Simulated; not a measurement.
# Stack of F-AlN-H chair under Zr2NO2 MXene, unshifted in a perpendicular field

Wanted: the out-of-plane response of the stack of F-AlN-H chair under Zr2NO2 MXene, unshifted. A positive field points along +c.

Program: an electronic-structure code. Level of theory: plane-wave DFT, PBE-D3(BJ), built-in PAW, in the first sound run; inputs show where later runs differ. Results are calculated unless marked as measured.

## 1. Set-up

The cell holds 9 atoms: 1 H, 2 N, 1 Al, 1 F, 2 O and 2 Zr. Cell: a = 3.193 Å, b = 3.193 Å, c = 29.265 Å, α = 90.0°, β = 90.0°, γ = 120.0°. Regions: layer 1: F-AlN-H chair, 4 atoms (1 H, 1 N, 1 Al and 1 F); layer 2: Zr2NO2 MXene, 5 atoms (2 O, 2 Zr and 1 N). Vacuum lies along c.

## 2. Relaxation

The starting cell is a guess, so the in-plane lattice and the atoms are relaxed first, with the slab cut off from its images along the normal. The program lengthens the vector along the normal by itself, so c and the volume that it reports differ from the typed ones.

input.yaml

```yaml
crystal:
  lattice:
    - [3.19275, 0.0, 0.0]
    - [-1.596375, 2.7650026079, 0.0]
    - [0.0, 0.0, 29.2646026414]
  atoms:
    - { symbol: H, position: [0.6666666667, 0.3333333333, 0.3075387734] }
    - { symbol: "N", position: [0.6666666667, 0.3333333333, 0.3423931677] }
    - { symbol: Al, position: [0.3333333333, 0.6666666667, 0.3642625916] }
    - { symbol: F, position: [0.3333333333, 0.6666666667, 0.4250869268] }
    - { symbol: O, position: [0.3333333333, 0.6666666667, 0.5207656563] }
    - { symbol: Zr, position: [0.6666666667, 0.3333333333, 0.5632320296] }
    - { symbol: "N", position: [0.0, 0.0, 0.6066134414] }
    - { symbol: Zr, position: [0.3333333333, 0.6666666667, 0.6499948533] }
    - { symbol: O, position: [0.6666666667, 0.3333333333, 0.6924612266] }
  periodic: [true, true, false]
kpoints:
  mp_grid: { grid: [12, 12, 1] }
hamiltonian:
  xc: pbe
  dispersion: d3bj
scf:
  occupations: { method: fermi_dirac, width: 0.05 }
  convergence: { dr2_threshold: 1.0e-09 }
relax:
  f_tol: 0.004
  max_steps: 90
  cell: {}
output:
  write_potential: true
  write_density: true
  volumetric_format: npy
```

On the command line:

```sh
dft run input.yaml --threads 2 --pin off --max-ram 3072MiB --backend cpu --events-out ev --progress --plain --runs-dir out
```

Numbers of over 12 decimals in the logs are rounded to 6 here.

Log:

```text
Warning: crystal.periodic: the lattice vector that does not repeat stood 0.000° off the slab's normal, 29.265 Å along it as the deck builds it. The run solves the slab on a vector along the normal, 46.329 Å long, with every atom where it was (on the deck's vector they left 18.00 Å outside them, and the widest stretch free of ions among them is 2.80 Å). A fractional position that the run reports is one of the run's ce [...]
Warning: relax.cell: scf.convergence.dr2_threshold = 1e-9 eV is looser than the 1.99034318452e-10 eV advised for a relaxation that steers and ends on the stress (1e-10 eV for each atom of the cell: 9, times the square of relax.cell.stress_2d_tol = 0.05 N/m over 21.3 Å (the atoms' height at the walk's start and 5 Å past either face), 2.351e-2 GPa, over a crystal's default 0.05). What an SCF threshold leaves in a stress goes as its square root, and in the free energy as the threshold itself, and one threshold admits the most on a small cell: [figures from the program's tests cut] Set scf.convergence.dr2_threshold to 1.99034318452e-10 eV or tighter. [rest of the remark cut]
crystal.periodic: the lattice vector that does not repeat stood 0.000° off the slab's normal, 29.265 Å along it as the deck builds it. The run solves the slab on a vector along the normal, 46.329 Å long, with every atom where it was (on the deck's vector they left 18.00 Å outside them, and the widest stretch free of ions among them is 2.80 Å). A fractional position that the run reports is one of the run's cell, which [...]
Engine: dft, x86_64-unknown-linux-gnu
Pseudopotentials: kind: paw
Pseudopotential: H, paw, valence charge 1, recommended cutoff 420 eV (normal), H.paw
Pseudopotential: N, paw, valence charge 5, recommended cutoff 420 eV (normal), N.paw
Pseudopotential: Al, paw, valence charge 3, recommended cutoff 420 eV (normal), Al.paw
Pseudopotential: F, paw, valence charge 7, recommended cutoff 420 eV (normal), F.paw
Pseudopotential: O, paw, valence charge 6, recommended cutoff 420 eV (normal), O.paw
Pseudopotential: Zr, paw, valence charge 12, recommended cutoff 420 eV (normal), Zr.paw
Functional definition: PBE
  parameter kappa = 0.804
  parameter beta = 0.066725
  exchange = pbe_x(kappa = kappa, mu = beta*pi^2/3)
  correlation = pbe_c(beta = beta)
Crystal: 9 atoms, lattice volume = 408.992 Å³
Basis set: ecut = 420 eV, 8063 PW (Γ), exchange–correlation on 48×48×640 points (8 copies of the dense FFT grid, shifted against one another)
Bands: 38, of which v1, the nominal top of the filled ones, is band 29 counted from 1 (28 counted from 0)
Symmetry: 6 space group operations
Space group: P3m1 (ITA 156), of the structure as read, at distance tolerance 7.4e-5 Å
k-points: 19 of 144 (time reversal used)
Non-local potential: H, projectors of the file, l = 0: 2, l = 1: 1
Non-local potential: N, projectors of the file, l = 0: 2, l = 1: 2, l = 2: 1
Non-local potential: Al, projectors of the file, l = 0: 2, l = 1: 2, l = 2: 1
Non-local potential: F, projectors of the file, l = 0: 2, l = 1: 2, l = 2: 1
Non-local potential: O, projectors of the file, l = 0: 2, l = 1: 2, l = 2: 1
Non-local potential: Zr, projectors of the file, l = 0: 3, l = 1: 2, l = 2: 2, l = 3: 2
PAW form: soft (Blöchl's): semilocal exchange-correlation on the pseudo side does not see the compensation charge
PAW one-centre angular grid: H, 110 points (default); XC on 64 Gauss nodes
PAW one-centre angular grid: N, 110 points (default); XC on 64 Gauss nodes
PAW one-centre angular grid: Al, 110 points (default); XC on 64 Gauss nodes
PAW one-centre angular grid: F, 110 points (default); XC on 64 Gauss nodes
PAW one-centre angular grid: O, 110 points (default); XC on 64 Gauss nodes
PAW one-centre angular grid: Zr, 590 points (default); XC on 64 Gauss nodes
Initial density: superposition of atomic densities (neutral atoms: chi_scale 0, normalization atom), corrected by the library's trained network
Initial wavefunctions: pseudopotential atomic-orbital guess
Functional: x = pbe(κ = 0.804, μ = 0.219515), c = pbe(β = 0.066725)
SCF iter   1: F=—  HF=-11643.816171 eV  |F-HF|=—  |Δ(HF+E_count)|=         —  Δρ=2.72e-3  dr2=3.73e-1  ethr=1.77e-3  ⟨swp⟩=13.6  Hψ=5283  notcnv=0  defer=15
preconditioner: auto → LDOS  [metal: Δε(μ)=0.098 eV  Ē_g=10.718 eV  σ=0.050 eV  W_gap=0.43  n_scr=28 (ndim 8)  ℏωp=11.8 eV  f_vac=0.712  D(μ)=1.67/eV (n_scr^D=12)  β→1.0]
SCF iter   2: F=—  HF=-11648.627403 eV  |F-HF|=—  |Δ(HF+E_count)|=    4.81e0  Δρ=3.59e-2  dr2=5.19e2  ethr=6.54e-4  ⟨swp⟩=12.4  Hψ=3206  notcnv=0  defer=88  recentre
SCF iter   3: F=—  HF=-11643.807872 eV  |F-HF|=—  |Δ(HF+E_count)|=    4.82e0  Δρ=2.16e-3  dr2=3.28e-1  ethr=6.54e-4  ⟨swp⟩=6.3  Hψ=2303  notcnv=0  defer=35
SCF iter   4: F=—  HF=-11643.798243 eV  |F-HF|=—  |Δ(HF+E_count)|=   9.63e-3  Δρ=2.03e-3  dr2=3.11e-1  ethr=5.76e-4  ⟨swp⟩=2.5  Hψ=936  notcnv=0  defer=33
SCF iter   5: F=—  HF=-11643.783476 eV  |F-HF|=—  |Δ(HF+E_count)|=   1.48e-2  Δρ=1.75e-3  dr2=2.69e-1  ethr=5.45e-4  ⟨swp⟩=2.5  Hψ=905  notcnv=0  defer=35
SCF iter   6: F=—  HF=-11643.755452 eV  |F-HF|=—  |Δ(HF+E_count)|=   2.80e-2  Δρ=1.16e-3  dr2=1.96e-1  ethr=4.73e-4  ⟨swp⟩=3.6  Hψ=904  notcnv=0  defer=46
SCF iter   7: F=—  HF=-11643.747647 eV  |F-HF|=—  |Δ(HF+E_count)|=   7.81e-3  Δρ=1.32e-3  dr2=2.97e-1  ethr=3.43e-4  ⟨swp⟩=4.8  Hψ=1323  notcnv=0  defer=53
SCF iter   8: F=—  HF=-11643.739134 eV  |F-HF|=—  |Δ(HF+E_count)|=   8.51e-3  Δρ=7.38e-4  dr2=5.90e-2  ethr=3.43e-4  ⟨swp⟩=3.2  Hψ=963  notcnv=0  defer=42
SCF iter   9: F=—  HF=-11643.738574 eV  |F-HF|=—  |Δ(HF+E_count)|=   5.59e-4  Δρ=5.36e-4  dr2=7.04e-2  ethr=1.04e-4  ⟨swp⟩=2.3  Hψ=880  notcnv=0  defer=45
SCF iter  10: F=—  HF=-11643.742609 eV  |F-HF|=—  |Δ(HF+E_count)|=   4.04e-3  Δρ=8.54e-4  dr2=1.31e-1  ethr=1.04e-4  ⟨swp⟩=3.7  Hψ=896  notcnv=0  defer=45
SCF iter  11: F=—  HF=-11643.740088 eV  |F-HF|=—  |Δ(HF+E_count)|=   2.52e-3  Δρ=7.00e-4  dr2=1.06e-1  ethr=1.04e-4  ⟨swp⟩=3.6  Hψ=993  notcnv=0  defer=44
SCF iter  12: F=—  HF=-11643.735496 eV  |F-HF|=—  |Δ(HF+E_count)|=   4.59e-3  Δρ=2.68e-4  dr2=1.81e-2  ethr=1.04e-4  ⟨swp⟩=1.6  Hψ=700  notcnv=0  defer=45
SCF iter  13: F=—  HF=-11643.735143 eV  |F-HF|=—  |Δ(HF+E_count)|=   3.53e-4  Δρ=8.68e-5  dr2=8.58e-4  ethr=3.18e-5  ⟨swp⟩=1.7  Hψ=797  notcnv=0  defer=44
SCF iter  14: F=—  HF=-11643.735218 eV  |F-HF|=—  |Δ(HF+E_count)|=   7.46e-5  Δρ=1.12e-4  dr2=8.86e-5  ethr=1.50e-6  ⟨swp⟩=2.6  Hψ=1076  notcnv=0  defer=44
[...]
relax step   8: F+E_penalty+E_count = -11645.02004306 eV  Δ(F+E_penalty+E_count) = -4.531e-6 eV  max|allowed force component| = 9.941e-3 eV/Å  Δτ_max = 0.0004 Å  P = -0.002 N/m  Ω = 416.732 Å³  energy of the carried Pulay correction = -7.000e-3 eV  fix = [c, alpha, beta]  (8 SCF iters, rejected (line search))
relax step   9: F+E_penalty+E_count = -11645.02004612 eV  Δ(F+E_penalty+E_count) = -7.587e-6 eV  max|allowed force component| = 4.150e-4 eV/Å  Δτ_max = 0.0002 Å  P = -0.001 N/m  Ω = 416.730 Å³  energy of the carried Pulay correction = -6.998e-3 eV  fix = [c, alpha, beta]  reactions: c -0.000 N/m  (8 SCF iters, accepted)
relax step  10: F+E_penalty+E_count = -11645.02794652 eV  Δ(F+E_penalty+E_count) = -7.900e-3 eV  max|allowed force component| = 1.079e-3 eV/Å  Δτ_max = 0.0000 Å  P = +0.176 N/m  Ω = 416.730 Å³  fix = [c, alpha, beta]  reactions: c +0.000 N/m  stress off target by 1.76e-1 N/m on what of the cell is left free  SCF on the basis re-selected at this cell (its energy is not comparable with the rows above)  (11 SCF iters)
relax step  11: F+E_penalty+E_count = -11645.02768648 eV  Δ(F+E_penalty+E_count) = +2.600e-4 eV  max|allowed force component| = 1.609e-2 eV/Å  Δτ_max = 0.0014 Å  P = +0.005 N/m  Ω = 417.063 Å³  energy of the carried Pulay correction = -2.961e-4 eV  fix = [c, alpha, beta]  reactions: c +0.000 N/m  (9 SCF iters, accepted)
relax step  12: F+E_penalty+E_count = -11645.02768593 eV  Δ(F+E_penalty+E_count) = +5.454e-7 eV  max|allowed force component| = 1.027e-3 eV/Å  Δτ_max = 0.0009 Å  P = +0.002 N/m  Ω = 417.069 Å³  energy of the carried Pulay correction = -3.017e-4 eV  fix = [c, alpha, beta]  reactions: c +0.000 N/m  (7 SCF iters, accepted)
iter 1 solved again at ethr=2.02e-7 eV; its pass at ethr=3.10e-3 eV (dr2=1.15e-4 eV) is discarded
SCF iter   1: F=—  HF=-11645.028110 eV  |F-HF|=—  |Δ(HF+E_count)|=         —  Δρ=1.02e-5  dr2=9.66e-7  ethr=2.02e-7  ⟨swp⟩=6.5  Hψ=8966  notcnv=0
preconditioner: auto → LDOS  [metal: Δε(μ)=0.033 eV  Ē_g=10.637 eV  σ=0.050 eV  W_gap=0.16  n_scr=28 (ndim 8)  ℏωp=11.4 eV  f_vac=0.719  D(μ)=2.54/eV (n_scr^D=14)  β→1.0]
SCF iter   2: F=—  HF=-11645.027979 eV  |F-HF|=—  |Δ(HF+E_count)|=   1.31e-4  Δρ=9.64e-6  dr2=3.16e-7  ethr=1.70e-9  ⟨swp⟩=4.7  Hψ=2274  notcnv=0
SCF iter   3: F=—  HF=-11645.027973 eV  |F-HF|=—  |Δ(HF+E_count)|=   6.27e-6  Δρ=3.38e-6  dr2=1.61e-7  ethr=5.55e-10  ⟨swp⟩=2.8  Hψ=1180  notcnv=0
SCF iter   4: F=—  HF=-11645.027971 eV  |F-HF|=—  |Δ(HF+E_count)|=   2.14e-6  Δρ=2.47e-6  dr2=7.49e-8  ethr=2.82e-10  ⟨swp⟩=2.8  Hψ=1222  notcnv=0
SCF iter   5: F=—  HF=-11645.027977 eV  |F-HF|=—  |Δ(HF+E_count)|=   5.76e-6  Δρ=1.45e-6  dr2=5.10e-8  ethr=1.31e-10  ⟨swp⟩=2.0  Hψ=772  notcnv=0
SCF iter   6: F=—  HF=-11645.027979 eV  |F-HF|=—  |Δ(HF+E_count)|=   2.36e-6  Δρ=1.00e-6  dr2=2.41e-8  ethr=8.94e-11  ⟨swp⟩=1.9  Hψ=819  notcnv=0
SCF iter   7: F=—  HF=-11645.027979 eV  |F-HF|=—  |Δ(HF+E_count)|=   3.36e-7  Δρ=4.48e-7  dr2=2.21e-9  ethr=4.22e-11  ⟨swp⟩=1.6  Hψ=796  notcnv=0
SCF iter   8: F=-11645.027979 eV  HF=-11645.027979 eV  |F-HF|=1.91e-9  |Δ(HF+E_count)|=   3.73e-9  Δρ=2.14e-7  dr2=1.39e-10  ethr=1.75e-12  ⟨swp⟩=18.8  Hψ=6146  notcnv=0
SCF 13 converged in 8 iterations: F = -11645.027979 eV  dr2 = 1.39e-10
relax step  13: F+E_penalty+E_count = -11645.02797929 eV  Δ(F+E_penalty+E_count) = -2.934e-4 eV  max|allowed force component| = 1.002e-3 eV/Å  Δτ_max = 0.0000 Å  P = +0.006 N/m  Ω = 417.069 Å³  fix = [c, alpha, beta]  reactions: c +0.000 N/m  stress off target by 5.82e-3 N/m on what of the cell is left free  SCF on the basis re-selected at this cell (its energy is not comparable with the rows above)  (8 SCF iters)
basis re-selected at this cell: Δ(F+E_penalty+E_count) = -2.934e-4 eV, ΔP = +0.003 N/m vs the last step (what re-selecting the basis moved, of the pressure what is left beyond the Pulay correction that the steps carried, after the strain that the cell walked since its last selection, with what the two solves' SCF thresholds leave and, on support functions, any second-order correction that the steps lacked; it is no m [...]
WARN: The output density's exchange-correlation potential varies sharply where the density is thin. Do not read a vacuum level from v_tot or v_xc, or from such a field of the output density. On a cell that repeats whose density bears no net charge and no dipole along the vacuum's axis use v_es (v_loc + v_h of the components); under efield.dipole_correction with no amplitude use v_es + v_field, which holds any externa [...]
SCF converged after 8 iterations
Free energy (F): -11645.027979 eV
Harris-Foulkes:  -11645.027979 eV  (|F-HF|=1.91e-9)
Internal energy: -11645.007735 eV  (E = F + TS)
E sigma→0 (E₀):  -11645.017857 eV
Entropy (-TS):   -0.020244 eV (-2.249 meV/atom)
Fermi energy:    -3.363643 eV
--- Per-component energies (eV) ---
  E_band       = -1083.342569
  E_kinetic    = 1531.724581
  E_local      = -259946.963710  (includes V_loc(G=0)·N_el)
  E_nonlocal   = 425.083049
  E_hartree    = 129058.469652
  E_xc         = -724.518562
  E_vxc        = -872.058105  (∫ρ·V_xc dr)
  E_paw        = -7145.289095  (= ΣΔE_a)
  E_vpaw       = -338.072606  (= ΣTr[D̂ρ^β])
  E_aug_tail   = 0.005953  (compensation charges beyond the density's cutoff)
  E_ewald      = 125158.001792
  E_disp       = -1.521394  (pairwise vdW)
  E_smearing   = -0.020244  (= −TS)
  E_closure    = 0.000000  (closes the sum)
  Σ components = -11645.027979   (vs F -11645.027979, Δ=0.00e0)
--- Forces (eV/Å), atoms counted from 1 ---
  atom   1  H      0.00000000    -0.00000000    -0.00046734
  atom   2  N      0.00000000     0.00000000     0.00014058
  atom   3  Al     0.00000000    -0.00000000     0.00097091
  atom   4  F      0.00000000     0.00000000    -0.00068464
  atom   5  O      0.00000000     0.00000000     0.00003459
  atom   6  Zr     0.00000000     0.00000000    -0.00102308
  atom   7  N     -0.00000000     0.00000000    -0.00000397
  atom   8  Zr     0.00000000    -0.00000000     0.00049693
  atom   9  O      0.00000000    -0.00000000     0.00034891
  max |Σ_I F_I| component: 1.87e-4 eV/Å
--- 2D stress c σ (N/m, compression-positive) ---
        0.005823      -0.000000       0.000000
       -0.000000       0.005823       0.000000
        0.000000       0.000000       0.000000
  P = ½ c Tr σ = 0.0058 N/m
--- Band table (eV; the first three rows and the last of 19) ---
  k-point 0: bands = [... 25 lower, -6.8999, -6.4379, -6.4379, -3.5898, -2.8604, -2.8604, -2.5651, -1.9119, ... 5 higher]
  k-point 1: bands = [... 25 lower, -6.8585, -6.7348, -6.5926, -3.3852, -2.9493, -2.6368, -2.5423, -1.7160, ... 5 higher]
  k-point 2: bands = [... 25 lower, -7.4975, -6.9069, -6.6186, -3.3359, -2.9084, -2.2150, -2.1498, -1.2227, ... 5 higher]
  k-point 18: bands = [... 25 lower, -7.9562, -7.5466, -7.4340, -2.4960, -1.7929, -1.7862, -0.8447, -0.3422, ... 5 higher]
  the weakly bound empty levels are not read free of the cell's end (no_gap_told)
--- Relaxed structure (11 steps of the walk, 10 accepted, 2 SCFs on fresh bases) ---
  F+E_penalty+E_count = -11645.02797929 eV   max|allowed force component| = 1.002e-3 eV/Å   (the final SCF, on the basis selected at the relaxed cell)
  cell:  # Å, volume = 417.0690 Å³
    - [3.224120, 0, 0]
    - [-1.612060, 2.792170, 0]
    - [0, 0, 46.329205]
  atoms:
    - { symbol: H, position: [0.666667, 0.333333, 0.197879] }
    - { symbol: N, position: [0.666667, 0.333333, 0.220124] }
    - { symbol: Al, position: [0.333333, 0.666667, 0.233227] }
    - { symbol: F, position: [0.333333, 0.666667, 0.268829] }
    - { symbol: O, position: [0.333333, 0.666667, 0.330959] }
    - { symbol: Zr, position: [0.666667, 0.333333, 0.351446] }
    - { symbol: N, position: [4.255594689637816e-18, 0, 0.380890] }
    - { symbol: Zr, position: [0.333333, 0.666667, 0.410159] }
    - { symbol: O, position: [0.666667, 0.333333, 0.431519] }
```

Wall time 3.5 min (2 threads of Intel Xeon 6975P-C (Granite Rapids), shared host); peak memory 0.85 GiB; 6.1 min of CPU time.

This run has no spin polarisation although its electron count is odd.

Step by step:

```tsv
step	energy less that of the first step (eV)	largest force component (eV/Å)	volume (Å³)
1	0.0000	5.2708	408.99
2	-0.9831	2.7868	417.83
3	-1.2360	1.0204	423.87
4	-1.2775	0.2950	416.12
5	-1.2839	0.0316	417.25
6	-1.2844	0.0170	416.91
7	-1.2846	0.0045	416.74
8	-1.2846	0.0099	416.73
9	-1.2846	0.0004	416.73
10*	-1.2925	0.0011	416.73
11	-1.2922	0.0161	417.06
12	-1.2922	0.0010	417.07
13*	-1.2925	0.0010	417.07
```

Relaxation steps marked * repeat the geometry before them on a plane-wave basis chosen anew for their cell, so energy and pressure can jump there. Relaxation step 8 was tried and not accepted.

The run keeps the 6 symmetry operations that it works with, so distortions that break them were not tested.

```tsv
cell as run	before	after	change
a (Å)	3.193	3.224	+1.0 %
b (Å)	3.193	3.224	+1.0 %
```

The atoms that moved most (Å, along periodic axes as changes of fractional coordinates times the final cell, across vacuum about the mean position):

```tsv
atom	dx	dy	dz	length
O9	0.000	0.000	-0.273	0.273
Zr6	0.000	0.000	-0.201	0.201
N2	0.000	0.000	0.178	0.178
H1	0.000	0.000	0.168	0.168
Al3	0.000	0.000	0.145	0.145
N7	0.000	0.000	-0.106	0.106
O5	0.000	0.000	0.093	0.093
Zr8	0.000	0.000	-0.020	0.020
```

Final coordinates:

```cif
data_structure
_symmetry_space_group_name_H-M 'P 1'
_symmetry_Int_Tables_number 1
_cell_length_a 3.2241
_cell_length_b 3.2241
_cell_length_c 46.3292
_cell_angle_alpha 90.000
_cell_angle_beta 90.000
_cell_angle_gamma 120.000
_cell_volume 417.07
loop_
_atom_site_label
_atom_site_type_symbol
_atom_site_fract_x
_atom_site_fract_y
_atom_site_fract_z
_atom_site_occupancy
H1 H 0.66667 0.33333 0.19788 1
N2 N 0.66667 0.33333 0.22012 1
Al3 Al 0.33333 0.66667 0.23323 1
F4 F 0.33333 0.66667 0.26883 1
O5 O 0.33333 0.66667 0.33096 1
Zr6 Zr 0.66667 0.33333 0.35145 1
N7 N 0.00000 0.00000 0.38089 1
Zr8 Zr 0.33333 0.66667 0.41016 1
O9 O 0.66667 0.33333 0.43152 1
```

Numbers from this step:

```
energy at zero smearing : -11645.0179 eV
```

The lattice constant a goes from 3.193 to 3.224 Å.

(Continued in part 2 of 3.)

[Logs are printed without paths, hosts, clocks, repeated set-up lines and the standing remarks that a program may print on its own settings, such as how far it seeks lower states.]

[Hosts, paths, dates, database ids (printed as entryN), source tags and the programs' standing remarks are cut or masked in the printed files.]

[Maps of the electrostatic potential energy from the program leave out the sawtooth potential of an applied field or a dipole correction, so their vacuum need not be flat; planar profiles and work functions include it.]
